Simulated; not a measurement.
C2H6Si, SMILES `C[C][SiH3]` (lower triplet) (charge 0, multiplicity 3). This triplet lies 0.64 eV below the relaxed singlet at the level frozen-core CCSD(T)/cc-pVTZ // B3LYP-D3(BJ)/def2-TZVP.

Z-matrix (Å, degrees):
```
C
C 1 1.4527
H 2 1.0972 1 111.70
H 2 1.0990 3 106.97 1 -122.74
H 2 1.0990 3 106.96 4 -114.51
Si 1 1.8000 2 158.99 3 -179.09
H 6 1.4829 1 109.85 2 178.89
H 6 1.4882 7 108.15 1 -121.77
H 6 1.4883 7 108.15 8 -116.47
```
Charge 0, spin multiplicity 3.

Question: Give the natural occupations of the active orbitals, the CASSCF energy and the corrected energy for frozen-core fic-MRCISD+Q@CASSCF(6e,6o)/cc-pVTZ // B3LYP-D3(BJ)/def2-TZVP.

Answer: 
```json
{
 "natural_occupations": "1.98, 1.98, 1.00, 1.00, 0.02, 0.02",
 "CASSCF energy": "-368.1427 Ha",
 "corrected_energy": "-368.5825 Ha",
 "weight_of_the_reference": "0.879"
}
```
